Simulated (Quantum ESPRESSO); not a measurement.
A self-consistent single point of SnTe (I4mm, 2 atoms in the cell) with Quantum ESPRESSO.

Computed with PBEsol, PseudoDojo standard norm-conserving (PBESOL) pseudopotentials (plane waves; Quantum ESPRESSO 7.5).

```
SnTe
1.0
    0.00000     3.14420     3.14420
    3.14420     0.00000     3.14420
    3.14420     3.14420     0.00000
Sn Te
1 1
Direct
  0.00795   0.00795   0.99205
  0.50000   0.50000   0.50000
```

Reference input (self-consistent single point, DFT, PBEsol, plane waves, PseudoDojo standard norm-conserving (PBESOL) pseudopotentials): ecutwfc = 85 Ry; occupations = smearing; smearing = fd; degauss = 0.000734986 Ry; potentials = {Sn: Sn.upf, Te: Te.upf}; K_POINTS = automatic 4 4 4 0 0 0; conv_thr = 1e-11 Ry; mixing_beta = 0.5. This run's input differs from it in these lines:

```diff
@@ -32,3 +32,3 @@
 K_POINTS automatic
-4 4 4  0 0 0
+10 10 10  1 1 1
```

The program printed (abridged):

```
     Self-consistent Calculation

     iteration #  1     ecut=    85.00 Ry     beta= 0.50

     Threshold (ethr) on eigenvalues was too large:
     Diagonalizing with lowered threshold

     total energy              =    -366.57253697 Ry
     estimated scf accuracy    <       0.01422155 Ry

     iteration #  2     ecut=    85.00 Ry     beta= 0.50

     total energy              =    -366.57523120 Ry
     estimated scf accuracy    <       0.00129582 Ry

     iteration #  3     ecut=    85.00 Ry     beta= 0.50

     total energy              =    -366.57537623 Ry
     estimated scf accuracy    <       0.00025492 Ry

   [... 4 blocks of this kind left out ...]

     iteration #  8     ecut=    85.00 Ry     beta= 0.50

     total energy              =    -366.57538940 Ry
     estimated scf accuracy    <          3.9E-10 Ry

     iteration #  9     ecut=    85.00 Ry     beta= 0.50
     End of self-consistent calculation

     Number of k-points >= 100: set verbosity='high' to print the bands.

     the Fermi energy is     9.8653 ev

!    total energy              =    -366.57538940 Ry
     estimated scf accuracy    <          7.5E-12 Ry
     smearing contrib. (-TS)   =      -0.00000000 Ry
     internal energy E=F+TS    =    -366.57538940 Ry

     convergence has been achieved in   9 iterations

     Forces acting on atoms (cartesian axes, Ry/au):

     atom    1 type  1   force =     0.00000000    0.00000000   -0.00067076
     atom    2 type  2   force =     0.00000000    0.00000000    0.00067076

     Total force =     0.000949     Total SCF correction =     0.000012

          total   stress  (Ry/bohr**3)                   (kbar)     P=       -0.10
  -0.00000238   0.00000000   0.00000000           -0.35        0.00        0.00
   0.00000000  -0.00000238   0.00000000            0.00       -0.35        0.00
   0.00000000   0.00000000   0.00000265            0.00        0.00        0.39

   JOB DONE.
```

The run converged in 9 iterations. Against the reference run the free energy goes up by 5.7 meV/atom, the pressure goes from -0.70 to -0.01 GPa, the largest force goes from 0.088 to 0.017 eV/Å and the gap on the mesh goes from 0.185 to 0.341 eV.

The starting cell has typed, rounded lattice constants, without a prior relaxation at this level. Its lattice was rescaled by up to half a per cent. One atom was moved a little off its site on purpose. Spin-orbit coupling is off. Another mesh or the band path of this cell gives a smaller gap, so this value is not converged in the mesh.

Cost on one core of a shared machine: roughly 5 min.
